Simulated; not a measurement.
# Stack of W2NOS MXene under honeycomb AsN, unshifted in a perpendicular field

Aim: how the stack of W2NOS MXene under honeycomb AsN, unshifted screens a field along its normal, and what the field does to its bands. A positive field points along +c.

Method: plane-wave DFT, PBE-D3(BJ), built-in PAW, in the first sound run; inputs show where later runs differ.

This is a report of a sequence of runs, with most program output left out.

**1. Set-up**

The cell holds 7 atoms: 1 S, 2 W, 2 N, 1 O and 1 As. Its edges and angles: a = 3.017 Å, b = 3.017 Å, c = 49.787 Å, α = 90.0°, β = 90.0°, γ = 120.0°. Regions: layer 1: W2NOS MXene, 5 atoms (1 S, 2 W, 1 N and 1 O); layer 2: honeycomb AsN, 2 atoms (1 N and 1 As). Vacuum lies along c.

**2. Relaxation**

The starting cell is a guess, so the in-plane lattice and the atoms are relaxed first, with the slab cut off from its images along the normal.

input.yaml

```yaml
crystal:
  lattice:
    - [3.016954, 0.0, 0.0]
    - [-1.508477, 2.612758806, 0.0]
    - [0.0, 0.0, 49.7871113703]
  atoms:
    - { symbol: S, position: [0.3333333333, 0.6666666667, 0.4057274954] }
    - { symbol: W, position: [0.6666666667, 0.3333333333, 0.4415523116], spin: 1.0 }
    - { symbol: "N", position: [0.0, 0.0, 0.4657551766] }
    - { symbol: W, position: [0.3333333333, 0.6666666667, 0.4899580415], spin: 1.0 }
    - { symbol: O, position: [0.6666666667, 0.3333333333, 0.5135287159] }
    - { symbol: "N", position: [0.6666666667, 0.3333333333, 0.5747895506] }
    - { symbol: As, position: [0.3333333333, 0.6666666667, 0.5942725046] }
  periodic: [true, true, false]
magnetization:
  spin_polarized: true
kpoints:
  mp_grid: { grid: [12, 12, 1] }
hamiltonian:
  xc: pbe
  dispersion: d3bj
scf:
  occupations: { method: fermi_dirac, width: 0.05 }
  convergence: { dr2_threshold: 1.0e-09 }
relax:
  f_tol: 0.004
  max_steps: 90
  cell: {}
output:
  write_potential: true
  write_density: true
  volumetric_format: npy
```

Command:

```bash
$ dft run input.yaml --threads 4 --pin off --max-ram 6144MiB --backend cpu --events-out ev --progress --plain --runs-dir out
```

The job ended after 3.9 min (4 threads of Arm Neoverse V2, shared host; peak memory 1.1 GiB; 15 min of CPU time).

Step by step:

```
step  energy less that of the first step (eV)  largest force component (eV/Å)  volume (Å³)
   1                                   0.0000                          3.4845       392.45
   2                                  -0.3490                          1.0072       391.43
   3                                  -0.5594                          0.6050       378.28
   4                                  -0.5749                          0.3559       363.42
   5                                  -0.6031                          0.2006       372.11
   6                                  -0.6055                          0.1001       370.62
   7                                  -0.6059                          0.0024       370.65
  8*                                  -0.5973                          0.0021       370.65
   9                                  -0.5975                          0.0055       370.29
  10                                  -0.5975                          0.0013       370.29
 11*                                  -0.5974                          0.0013       370.29
```

Relaxation steps marked * repeat the geometry before them on a plane-wave basis chosen anew for their cell, so energy and pressure can jump there.

Forces are held to the 6 operations that the run works with; a distortion that breaks them can't arise in this run.

```
cell as run  before  after  change
      a (Å)   3.017  2.931  -2.9 %
      b (Å)   3.017  2.931  -2.9 %
```

The atoms that moved most (Å, along periodic axes as changes of fractional coordinates times the final cell, across vacuum about the mean position):

```
atom     dx     dy      dz  length
  W2  0.000  0.000  -0.320   0.320
  S1  0.000  0.000  -0.206   0.206
  O5  0.000  0.000   0.163   0.163
  W4  0.000  0.000   0.147   0.147
  N6  0.000  0.000   0.105   0.105
 As7  0.000  0.000   0.093   0.093
  N3  0.000  0.000   0.018   0.018
```

The relaxed structure:

```cif
data_structure
_symmetry_space_group_name_H-M 'P 1'
_symmetry_Int_Tables_number 1
_cell_length_a 2.9305
_cell_length_b 2.9305
_cell_length_c 49.7871
_cell_angle_alpha 90.000
_cell_angle_beta 90.000
_cell_angle_gamma 120.000
_cell_volume 370.29
loop_
_atom_site_label
_atom_site_type_symbol
_atom_site_fract_x
_atom_site_fract_y
_atom_site_fract_z
_atom_site_occupancy
S1 S 0.33333 0.66667 0.40159 1
W2 W 0.66667 0.33333 0.43513 1
N3 N 0.00000 0.00000 0.46612 1
W4 W 0.33333 0.66667 0.49291 1
O5 O 0.66667 0.33333 0.51680 1
N6 N 0.66667 0.33333 0.57691 1
As7 As 0.33333 0.66667 0.59613 1
```

This step gave:

| Item | Value |
| --- | --- |
| energy at zero smearing | -27864.1001 eV |

The lattice constant a goes from 3.017 to 2.931 Å.

**3. Single point, field 0, start network**

A sawtooth potential applies the field, turning back in the middle of the vacuum. With the dipole correction the typed value is the field outside the slab. The induced dipole is small, so the SCF threshold is tight.

The cell differs from the one that the last finished run ended in (c 49.787 → 27.686 Å).

input.yaml

```yaml
crystal:
  lattice:
    - [2.9305296489, 0.0, 0.0]
    - [-1.4652648244, 2.5379131225, 0.0]
    - [0.0, 0.0, 27.6857695214]
  atoms:
    - { symbol: S, position: [0.3333333333, 0.6666666667, 0.3250767508] }
    - { symbol: W, position: [0.6666666667, 0.3333333333, 0.3853921232] }
    - { symbol: "N", position: [0.0, 0.0, 0.4411306789] }
    - { symbol: W, position: [0.3333333333, 0.6666666667, 0.4892945046] }
    - { symbol: O, position: [0.6666666667, 0.3333333333, 0.5322548323] }
    - { symbol: "N", position: [0.6666666667, 0.3333333333, 0.6403485648] }
    - { symbol: As, position: [0.3333333333, 0.6666666667, 0.6749232492] }
kpoints:
  mp_grid: { grid: [18, 18, 1] }
  band_path:
    path: [[0, 0, 0], [0.5, 0, 0], [0.33333333, 0.33333333, 0], [0, 0, 0]]
    npoints: 16
hamiltonian:
  xc: pbe
  dispersion: d3bj
scf:
  occupations: { method: fermi_dirac, width: 0.02585 }
  convergence: { dr2_threshold: 1.0e-10 }
efield:
  axis: 3
  dipole_correction: true
  ramp_position: 0.97
  ramp_width: 0.06
  amplitude: 0
output:
  dos: { projected: true, e_range: [-6, 5] }
  bader: true
  write_potential: true
  write_density: true
  volumetric_format: npy
  elf: true
```

Wall time 27 s (4 threads); peak memory 0.76 GiB.

Numbers from this step:

* energy at zero smearing: -27864.0869 eV
* work function, upper face: 4.068 eV
* work function, lower face: 4.862 eV
* dipole along the normal: 0.03264 e·Å
* step between the vacuum levels: -0.7942 eV

Running mean over a fixed 2.7 Å (it still follows the layers) of the planar mean; the ramp of the sawtooth is left out. Table of electron's electrostatic potential energy less the Fermi level by z:

```
z (Å)  electron's electrostatic potential energy less the Fermi level (eV)
    4                                                                 4.86
    5                                                                 4.86
    6                                                                 4.82
    7                                                                 3.88
    8                                                                -1.21
    9                                                                -6.88
   10                                                                -13.5
   11                                                                -12.9
   12                                                                -12.7
   13                                                                -13.9
   14                                                                -12.7
   15                                                                -4.59
   16                                                                 2.06
   17                                                                -1.28
   18                                                                -5.74
   19                                                                -5.44
   20                                                              -0.0870
   21                                                                 3.43
   22                                                                 4.03
   23                                                                 4.06
   24                                                                 4.07
```

The density of states has structure finer than the step of the table below, so its rows give means over 0.25 eV, whole bins alone (the curve runs from -6 to 1.99 eV). Peaks (eV: height): -5.970: 6.61, -5.860: 7.61, -5.500: 10.7, -4.980: 9.49, -4.840: 7.94, -4.130: 8.52, -1.750: 7.52.

Table of density of states by energy, zero at the Fermi level; means over each step:

energy (eV), density of states (states/eV a cell) and a bar from the least value:
```
    -5.75        3.9 ##############
    -5.50        5.5 ########################
    -5.25        3.9 ##############
    -5.00        6.5 ##############################
    -4.75        4.3 ################
    -4.50        4.7 ###################
    -4.25        4.1 ###############
    -4.00        3.7 #############
    -3.75        1.7 #
    -3.50        1.5 
    -3.25        2.1 ###
    -3.00        1.6 
    -2.75        2.5 ######
    -2.50        2.0 ##
    -2.25        3.8 ##############
    -2.00        3.9 ##############
    -1.75        4.4 #################
    -1.50        1.8 ##
    -1.25        1.6 #
    -1.00        2.6 ######
    -0.75        2.7 #######
    -0.50        2.4 #####
    -0.25        1.6 
     0.00        2.7 #######
     0.25        2.4 #####
     0.50        3.4 ###########
     0.75        3.2 ##########
     1.00        2.8 #######
     1.25        3.5 ############
     1.50        3.4 ###########
     1.75        2.9 ########
```

Projected DOS per atom over height of the atomic layer and energy from the Fermi level. Layers: S W N W O N As from below.

Ten even steps from '_' (0.00 states/eV) to '@' (1.72 states/eV), each cell a mean:
```
__==__++__..::
__==__**__----
__--__==__::--
__==..**..::::
__==..**..____
__++..++..____
__==..++..____
..==..++..____
__--..==..____
..--..--..____
::==......%%--
**++......--::
::::______::::
--::______::--
++--______..__
--..______..__
++::--__==::__
----==..**--..
====--..**==::
====::::%%**--
::::::--@@--::
======--++--::
```
Columns: height of the atomic layer (Å) from 9 to 18.7 (not evenly spaced); rows upwards: energy from the Fermi level (eV) from -5.96 to 1.96.

The electronic bands at the labelled points (eV, zero at the Fermi level):

```
  point  band 29  band 30  band 31  band 32  band 33  band 34  band 35  band 36
      Γ    -1.98    -1.78    -1.78    -0.65    -0.65     0.10     0.10     0.26
halfway    -2.40    -2.21    -1.73    -0.95    -0.20     0.29     1.12     1.41
      M    -3.14    -2.94    -2.39    -1.66     0.37     2.20     2.39     2.85
halfway    -3.71    -2.87    -1.74    -0.78     1.11     1.19     1.67     2.05
      K    -4.03    -2.97    -0.45    -0.03     0.83     0.83     0.93     1.02
halfway    -3.02    -1.72    -1.46    -1.06    -0.20     0.09     1.54     2.04
      Γ    -1.98    -1.78    -1.78    -0.65    -0.65     0.10     0.10     0.26
```

Electrostatic potential energy in the ca plane at fractional y = 0.333, with atoms of W and O and N within 0.2 Å of it. With pseudopotentials it is smooth inside the atoms' cores, unlike the true potential.

Values in eV, 5 rows by 16 columns, each cell a mean:
```
-41 -13   2  -3 -14   5   9 -14  -4   4   8   8   8   8   8   8
-54 -25   4   1 -41  -5   8 -43 -12   6   8   8   8   8   8   8
-41 -13   2  -3 -14   5   9 -14  -4   4   8   8   8   8   8   8
 -4   1  -2 -17   0   9   9   4 -10   1   8   8   8   8   8   8
 -4   1  -2 -17   0   9   9   4 -10   1   8   8   8   8   8   8
```
Columns run along c (16.0 Å, from fractional 0.37 to 0.95 of the cell; values clipped at the 3rd and 97th percentile), rows up along a (2.9 Å). Atoms in or near the plane, at fractional coordinates: W at (0.39, 0.67), O at (0.53, 0.67), N at (0.64, 0.67).

ELF in the ca plane at fractional y = 0.333, with atoms of W and O and N within 0.2 Å of it. It is the smooth field of the valence electrons, not physical close to the nuclei.

Ten even steps from '0' (0.00) to '9' (0.90), each cell a mean:
```
56631332222588740168887543321000000000000000
75662111224878960189757521000000000000000000
61473111225746971289616620000000000000000000
76762111224778960189868531100000000000000000
46522332222477630057887544421000000000000000
23224663233222200012344567763100000000000000
33335773244210000000123567874200000000000000
23223663232233210013455556753100000000000000
```
Columns run along c (16.0 Å, from fractional 0.37 to 0.95 of the cell), rows up along a (2.9 Å). Atoms in or near the plane, at fractional coordinates: W at (0.39, 0.67), O at (0.53, 0.67), N at (0.64, 0.67).

Valence density in the ca plane at fractional y = 0.333, with atoms of W and O and N within 0.2 Å of it. It is the smooth field of the valence electrons, not physical close to the nuclei.

Values in e/Å³, 5 rows by 16 columns, each cell a mean:
```
0.0 0.0 0.0 0.0 0.0 0.3 0.9 3.2 0.5 0.3 0.5 1.9 0.2 0.2 1.5 0.5
0.0 0.0 0.0 0.0 0.0 0.1 1.7 4.9 0.9 0.2 0.7 5.5 0.5 0.5 3.3 0.6
0.0 0.0 0.0 0.0 0.0 0.3 0.9 3.2 0.5 0.3 0.5 1.9 0.2 0.2 1.5 0.5
0.0 0.0 0.0 0.0 0.1 0.5 0.5 0.4 0.4 0.6 0.8 0.3 0.0 0.0 0.3 0.5
0.0 0.0 0.0 0.0 0.1 0.5 0.5 0.4 0.4 0.6 0.8 0.3 0.0 0.0 0.3 0.5
```
Columns run along c (16.0 Å, from fractional 0.12 to 0.70 of the cell), rows up along a (2.9 Å). Atoms in or near the plane, at fractional coordinates: W at (0.39, 0.67), O at (0.53, 0.67), N at (0.64, 0.67).

The work function of the upper face is 4.07 eV.

**4. Atoms held, field 0.05 V/Å**

input.yaml: that of step 3 with these lines changed.

```diff
@@ -29,6 +29,4 @@
   ramp_width: 0.06
-  amplitude: 0
+  amplitude: 0.05
 output:
-  dos: { projected: true, e_range: [-6, 5] }
-  bader: true
   write_potential: true
@@ -36,2 +34 @@
   volumetric_format: npy
-  elf: true
```

Wall time 26 s (4 threads); peak memory 0.73 GiB.

The dipole is 0.0547 e·Å, 0.0221 e·Å from its value without field.

**5. Single point, field -0.05 V/Å**

input.yaml: that of step 4 with these lines changed.

```diff
@@ -29,3 +29,3 @@
   ramp_width: 0.06
-  amplitude: 0.05
+  amplitude: -0.05
 output:
```

It took 22 s on 4 threads; peak memory 0.73 GiB; 85 s of CPU time.

The dipole is 0.0106 e·Å, -0.0221 e·Å from its value without field.

**6. Atoms held, field 0.1 V/Å**

input.yaml: that of step 5 with these lines changed.

```diff
@@ -27,5 +27,5 @@
   dipole_correction: true
-  ramp_position: 0.97
-  ramp_width: 0.06
-  amplitude: -0.05
+  ramp_position: 0.9599
+  ramp_width: 0.0852
+  amplitude: 0.1
 output:
```

Run time: 29 s. Hardware: 4 threads; peak memory 0.73 GiB.

The dipole is 0.0768 e·Å, 0.0442 e·Å from its value without field.

**7. Single point, field 0.2 V/Å**

input.yaml: that of step 6 with these lines changed.

```diff
@@ -29,3 +29,3 @@
   ramp_width: 0.0852
-  amplitude: 0.1
+  amplitude: 0.2
 output:
```

Elapsed: 24 s, on 4 threads; peak memory 0.74 GiB.

The dipole is 0.121 e·Å, 0.0885 e·Å from its value without field.

**8. Single point, field 0.3 V/Å**

input.yaml: that of step 7 with these lines changed.

```diff
@@ -27,6 +27,8 @@
   dipole_correction: true
-  ramp_position: 0.9599
-  ramp_width: 0.0852
-  amplitude: 0.2
+  ramp_position: 0.9573
+  ramp_width: 0.0904
+  amplitude: 0.3
 output:
+  dos: { projected: true, e_range: [-6, 5] }
+  bader: true
   write_potential: true
@@ -34 +36,2 @@
   volumetric_format: npy
+  elf: true
```

Wall time 37 s (4 threads); peak memory 0.74 GiB; 2.4 min of CPU time.

The dipole is 0.166 e·Å, 0.133 e·Å from its value without field.

**9. Response, atoms held**

This step: plane-wave DFT, PBE-D3(BJ), built-in PAW; response to a field along the normal, atoms held.

The dipoles give the slope, and the difference of two potentials shows where the field is screened.

Numbers from this step:

| Quantity | Value |
| --- | --- |
| equivalent conductor thickness p/(ε₀AE) | 10.74 Å |
| distance between the outer atoms | 9.686 Å |

Table of dipole of the cell by applied field:

```
applied field (V/Å)  dipole of the cell (e·Å)
             -0.050                    0.0106
              0.000                    0.0326
              0.050                    0.0547
              0.100                    0.0768
              0.200                     0.121
              0.300                     0.166
```

Local field over the applied field, running mean. From the potentials at -0.05 and 0.05 V/Å; running mean over 2.5 Å. Local field over applied field against z:

```
z (Å)  local field over applied field
  4.5                           0.999
  5.0                           0.996
  5.5                           0.988
  6.0                           0.967
  6.5                           0.914
  7.0                           0.805
  7.5                           0.647
  8.0                           0.470
  8.5                           0.291
  9.0                           0.154
  9.5                          0.0745
 10.0                          0.0330
 10.5                          0.0167
 11.0                          0.0148
 11.5                         0.00458
 12.0                        -0.00576
 12.5                         0.00373
 13.0                          0.0151
 13.5                          0.0416
 14.0                          0.0943
 14.5                           0.195
 15.0                           0.319
 15.5                           0.431
 16.0                           0.487
 16.5                           0.472
 17.0                           0.384
 17.5                           0.259
 18.0                           0.154
 18.5                           0.111
 19.0                           0.163
 19.5                           0.294
 20.0                           0.463
 20.5                           0.636
 21.0                           0.796
 21.5                           0.905
 22.0                           0.960
 22.5                           0.984
 23.0                           0.994
 23.5                           0.998
```

The induced electron density oscillates, so the rows of the table below give means over windows of 0.5 Å about each position, cut where the curve ends. Its maxima inside the range that stand out by 2 % of the span (Å: e/Å³ per V/Å): 7.93: 0.00364, 9.08: 0.00131, 10.67: 0.00137, 11.82: 2.3e-4, 12.55: 1.0e-6, 13.99: 2.1e-4, 14.71: -8.9e-4, 17.02: 0.00308, 17.88: 0.00161, 19.03: -3.7e-4. Its minima: 8.80: 9.3e-4, 9.95: -0.00110, 11.25: -3.8e-4, 12.26: -2.2e-4, 13.55: -5.9e-4, 14.42: -0.00166, 15.28: -0.00330, 17.59: 9.9e-4, 18.75: -9.1e-4, 19.90: -0.00356.

Electrons, planar mean, per unit field. Induced electron density against z; means over each step:

```
z (Å)  induced electron density (e/Å³ per V/Å)
  4.5                                   5.3e-6
  5.0                                   1.8e-5
  5.5                                   5.4e-5
  6.0                                   1.6e-4
  6.5                                   4.4e-4
  7.0                                  0.00115
  7.5                                  0.00249
  8.0                                  0.00345
  8.5                                  0.00188
  9.0                                  0.00114
  9.5                                   1.9e-4
 10.0                                  -8.4e-4
 10.5                                   7.8e-4
 11.0                                   2.6e-4
 11.5                                  -9.6e-5
 12.0                                   5.5e-5
 12.5                                  -8.2e-5
 13.0                                  -1.7e-4
 13.5                                  -4.3e-4
 14.0                                  -1.1e-4
 14.5                                 -0.00131
 15.0                                 -0.00216
 15.5                                 -0.00265
 16.0                                  -5.3e-4
 16.5                                  0.00150
 17.0                                  0.00284
 17.5                                  0.00158
 18.0                                  0.00120
 18.5                                  -4.3e-4
 19.0                                  -5.8e-4
 19.5                                 -0.00202
 20.0                                 -0.00340
 20.5                                 -0.00240
 21.0                                 -0.00118
 21.5                                  -5.1e-4
 22.0                                  -2.0e-4
 22.5                                  -7.7e-5
 23.0                                  -2.8e-5
 23.5                                  -1.0e-5
```

By hand: between -0.05 and 0.05 V/Å the dipole changes by 0.04413 e·Å, a slope of 0.4413 e·Å²/V. A perfect conductor of thickness t has p = ε₀AEt, so t = 180.95 × 0.4413 / 7.437 = 10.74 Å (e/ε₀ = 180.95 V·Å, A in Å²).

The induced dipole is that of a conductor 10.74 Å thick.

[end of part 1 of 2]

[Logs are printed without paths, hosts, clocks, repeated set-up lines and the standing remarks that a program may print on its own settings, such as how far it seeks lower states.]

[Hosts, paths, dates, database ids (printed as entryN), source tags and the programs' standing remarks are cut or masked in the printed files.]

[Maps of the electrostatic potential energy from the program leave out the sawtooth potential of an applied field or a dipole correction, so their vacuum need not be flat; planar profiles and work functions include it.]

[The density of states shown here was stored with 400 of the rows of the run's finer table, so its peaks can read low, often by over a quarter, or be missed, and its means over a window can be off by a tenth or more.]
